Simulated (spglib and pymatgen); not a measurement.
Hg2NO4: one structure

Space group P2₁/c (No. 14); a = 5.5789 Å, b = 6.6970 Å, c = 11.6639 Å, α = γ = 90.00°, β = 99.70°

```tsv
atom	site	symmetry	x	y	z
Hg	4e	1	0.5003	0.1920	0.2594
Hg	4e	1	0.1762	0.4872	0.4435
N	4e	1	0.0421	0.9786	0.3612
O	4e	1	0.0256	0.1316	0.2950
O	4e	1	0.4864	0.4531	0.3541
O	4e	1	0.7529	0.3982	0.1080
O	4e	1	0.1447	0.4123	0.1058
```

### Question
List the spots of the zero-order Laue zone for the beam along [111].

### Answer
one of each Friedel pair, out to 0.71 1/Å (kinematic intensities, thin crystal, no double diffraction; above 0.5 % of the strongest):

```tsv
hkl	g (1/Å)	d (Å)	I (%)
0 1 -1	0.173	5.787	14
0 2 -2	0.346	2.893	49
1 -2 1	0.368	2.720	2.6
2 0 -2	0.376	2.661	100
2 -1 -1	0.389	2.569	9.5
1 2 -3	0.418	2.395	2.0
2 1 -3	0.437	2.290	19
2 -2 0	0.471	2.125	19
0 3 -3	0.518	1.929	0.5
1 -3 2	0.524	1.908	1.2
2 2 -4	0.548	1.826	39
2 -3 1	0.593	1.687	1.0
2 3 -5	0.685	1.461	0.5
1 -4 3	0.688	1.453	9.0
3 2 -5	0.704	1.420	4.0
3 -3 0	0.706	1.417	0.5
```

Structure: Materials Project mp-5824, relaxed with DFT. Worked out with spglib and pymatgen to 0.01 Å.
